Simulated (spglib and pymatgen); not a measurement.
A powder of K₂NaRhF₆ is cubic.

Simulated powder pattern, Ag Kα, λ = 0.560885 Å (kinematic, ideal powder, no thermal factors, no anomalous dispersion; the 18 strongest lines at most, above 1 %, up to 2θ = 30°):

```json
[
 {"2θ (°)": "6.54", "I/Imax (%)": "61"},
 {"2θ (°)": "7.55", "I/Imax (%)": "31"},
 {"2θ (°)": "10.68", "I/Imax (%)": "100"},
 {"2θ (°)": "12.54", "I/Imax (%)": "27"},
 {"2θ (°)": "13.10", "I/Imax (%)": "5.7"},
 {"2θ (°)": "15.13", "I/Imax (%)": "68"},
 {"2θ (°)": "16.50", "I/Imax (%)": "8.9"},
 {"2θ (°)": "16.93", "I/Imax (%)": "15"},
 {"2θ (°)": "18.56", "I/Imax (%)": "42"},
 {"2θ (°)": "19.70", "I/Imax (%)": "14"},
 {"2θ (°)": "21.46", "I/Imax (%)": "42"},
 {"2θ (°)": "22.46", "I/Imax (%)": "14"},
 {"2θ (°)": "22.78", "I/Imax (%)": "7.1"},
 {"2θ (°)": "24.03", "I/Imax (%)": "20"},
 {"2θ (°)": "26.37", "I/Imax (%)": "13"},
 {"2θ (°)": "27.19", "I/Imax (%)": "7.9"},
 {"2θ (°)": "28.52", "I/Imax (%)": "23"},
 {"2θ (°)": "29.29", "I/Imax (%)": "6.5"}
]
```

Task: Index the lines and give the lattice centring and cell parameters.

Result: With 1/d² = (h² + k² + l²)/a², the values of sin²θ stand in the ratios 3 : 4 : 8 : 11 : 12 : 16 : 19 : 20 : 24 : 27 : 32 : 35 : 36 : 40 : 48 : 51 : 56 : 59. Centring F, a = b = c = 8.520 Å, α = β = γ = 90.00°. Lines: 6.54° (111), 7.55° (200), 10.68° (220), 12.54° (311), 13.10° (222), 15.13° (400), 16.50° (331), 16.93° (420), 18.56° (422), 19.70° (511)+(333), 21.46° (440), 22.46° (531), 22.78° (442)+(600), 24.03° (620), 26.37° (444), 27.19° (551)+(711), 28.52° (642), 29.29° (553)+(731). The structure behind the pattern has space group Fm-3m (No. 225); the lines alone need not fix it.

Coordinates from mp-14039 of the Materials Project (computed, not measured). By spglib and pymatgen, symprec 0.01 Å.
